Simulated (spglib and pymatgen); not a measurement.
The cell below is in an arbitrary setting: basis, origin, orientation and order of atoms are not standard.

```
KNaCaMg5Si8(O11F)2
1.0
   10.68470    -3.15066     5.08604
    1.89462    -4.93114     9.73911
    2.17561    -4.81086    -0.65071
Ca F K Mg Na O Si
1 2 1 5 1 22 8
Cartesian
  3.35058  -4.52566   7.10489
  5.49500  -5.18050   1.49858
  8.21204  -7.70580  10.58873
 11.04035  -5.76061   8.94938
  6.71185  -6.50674  11.24972
  8.48743  -6.10513   3.78302
  7.06757  -9.04970   9.48904
  6.65223  -3.84117   2.64644
  5.25085  -6.77857   8.38226
  8.18163  -3.55384   5.63618
  4.07206  -4.83945   4.62875
 11.15906  -9.25362   9.23842
  2.54311  -3.62900   2.86125
  6.94110  -7.88494   7.76901
  5.37159  -5.67953   6.66932
  3.89104  -8.11102   7.65537
 12.84711  -8.36120   5.89528
  3.67845  -5.65220   9.21905
  8.26091  -7.21590   5.42719
 10.07618  -9.93641  11.59376
  6.49786  -5.39070   9.49607
  9.86138  -4.78218   4.37874
 12.78184 -10.03535  11.15564
 11.58563  -7.68241  11.29872
  8.45648  -5.65539   7.62987
  5.24734  -7.26699   4.50243
  9.72531  -7.34177  13.21809
  9.61721  -8.03657   7.51576
  5.51981  -7.88321  10.23370
 11.63147  -5.97539   6.03797
  5.02681  -2.69291   3.24310
  6.73924  -5.03430   4.28695
  9.95514  -9.51399   8.13222
  8.23557  -7.20611   7.01435
 11.15047  -4.55395   5.27977
 13.21682 -11.48697  11.91665
  5.48574  -5.68622   5.06523
 11.34630  -9.25845  10.87515
  2.34689  -3.63957   1.21931
  3.74896  -3.37182   3.95142
```

Problem. What is the symmetry of this crystal? Give space group, standard cell and sites.

Solution. Triclinic, point group 1, Pearson symbol aP40; the primitive cell holds 40 atoms. Sites, in one of the equivalent choices of origin:

Space group P1 (No. 1); a = 5.3199 Å, b = 10.1038 Å, c = 10.3943 Å, α = 60.93°, β = 82.94°, γ = 75.36°

| atom | site | symmetry | x | y | z |
|---|---|---|---|---|---|
| K | 1a | 1 | 0.9749 | 0.5139 | 0.9985 |
| Na | 1a | 1 | 0.5000 | 0.7234 | 0.5529 |
| Ca | 1a | 1 | 0.5000 | 0.2764 | 0.4466 |
| Mg | 1a | 1 | 0.4998 | 0.9093 | 0.1819 |
| Mg | 1a | 1 | 0.4997 | 0.0891 | 0.8226 |
| Mg | 1a | 1 | 0.0001 | 0.8184 | 0.3633 |
| Mg | 1a | 1 | 0.0001 | 0.1776 | 0.6451 |
| Mg | 1a | 1 | 0.9998 | 0.0001 | 0.0006 |
| Si | 1a | 1 | 0.8047 | 0.5449 | 0.3435 |
| Si | 1a | 1 | 0.1954 | 0.1122 | 0.3429 |
| Si | 1a | 1 | 0.1963 | 0.4575 | 0.6567 |
| Si | 1a | 1 | 0.8037 | 0.8863 | 0.6562 |
| Si | 1a | 1 | 0.2991 | 0.6409 | 0.1693 |
| Si | 1a | 1 | 0.7010 | 0.1902 | 0.1691 |
| Si | 1a | 1 | 0.7000 | 0.3608 | 0.8298 |
| Si | 1a | 1 | 0.3000 | 0.8098 | 0.8296 |
| O | 1a | 1 | 0.7286 | 0.7137 | 0.3353 |
| O | 1a | 1 | 0.2711 | 0.9511 | 0.3354 |
| O | 1a | 1 | 0.2754 | 0.2879 | 0.6590 |
| O | 1a | 1 | 0.7244 | 0.0531 | 0.6591 |
| O | 1a | 1 | 0.5908 | 0.5393 | 0.2373 |
| O | 1a | 1 | 0.4099 | 0.2233 | 0.2377 |
| O | 1a | 1 | 0.4072 | 0.4563 | 0.7659 |
| O | 1a | 1 | 0.5936 | 0.7776 | 0.7663 |
| O | 1a | 1 | 0.2190 | 0.8052 | 0.1699 |
| O | 1a | 1 | 0.7810 | 0.0250 | 0.1699 |
| O | 1a | 1 | 0.7816 | 0.1952 | 0.8291 |
| O | 1a | 1 | 0.2185 | 0.9758 | 0.8290 |
| O | 1a | 1 | 0.0969 | 0.5247 | 0.2610 |
| O | 1a | 1 | 0.9026 | 0.2144 | 0.2613 |
| O | 1a | 1 | 0.9081 | 0.4714 | 0.7415 |
| O | 1a | 1 | 0.0915 | 0.7872 | 0.7418 |
| O | 1a | 1 | 0.7970 | 0.3874 | 0.4939 |
| O | 1a | 1 | 0.2029 | 0.1185 | 0.4940 |
| O | 1a | 1 | 0.2007 | 0.6080 | 0.5023 |
| O | 1a | 1 | 0.7990 | 0.8895 | 0.5023 |
| O | 1a | 1 | 0.3052 | 0.6661 | 0.0001 |
| O | 1a | 1 | 0.6965 | 0.3339 | 0.0001 |
| F | 1a | 1 | 0.7136 | 0.9003 | 0.9996 |
| F | 1a | 1 | 0.2872 | 0.0994 | 0.9996 |

The structure is the DFT-relaxed one (GGA, GGA+U or r2SCAN) of Materials Project entry mp-1223435. Analysis: spglib and pymatgen, 0.01 Å.
